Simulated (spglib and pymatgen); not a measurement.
Simulated powder pattern, Cu Kα1, λ = 1.54056 Å (kinematic, ideal powder, no thermal factors, no anomalous dispersion; the 14 strongest lines at most, above 1 %, up to 2θ = 90°):

| 2θ (°) | I/Imax (%) |
|---|---|
| 23.16 | 2.1 |
| 26.80 | 1.8 |
| 38.26 | 35 |
| 45.20 | 100 |
| 47.33 | 34 |
| 55.23 | 2.3 |
| 69.17 | 11 |
| 74.04 | 28 |
| 81.91 | 23 |

Question: Which structure gives this pattern?
(A) ZrNi2, Fd-3m, origin choice 1 (No. 227), a = b = c = 6.9119 Å, α = β = γ = 90.00°
(B) ZrNi5, F-43m (No. 216), a = b = c = 6.6476 Å, α = β = γ = 90.00°
(C) ZrNi3, P6₃/mmc (No. 194), a = b = 5.2646 Å, c = 4.2690 Å, α = β = 90.00°, γ = 120.00°
(D) ZrNi, Cmcm (No. 63), a = 3.2625 Å, b = 10.0422 Å, c = 4.0372 Å, α = β = γ = 90.00°

Answer: B, ZrNi5, F-43m (No. 216), a = b = c = 6.6476 Å, α = β = γ = 90.00°

Other candidates: ZrNi2, DFT-relaxed, Materials Project mp-2250; ZrNi3, DFT-relaxed, Materials Project mp-485; ZrNi, DFT-relaxed, Materials Project mp-556.

The structure is the DFT-relaxed one (GGA, GGA+U or r2SCAN) of Materials Project entry mp-2439. Worked out with spglib and pymatgen to 0.01 Å.
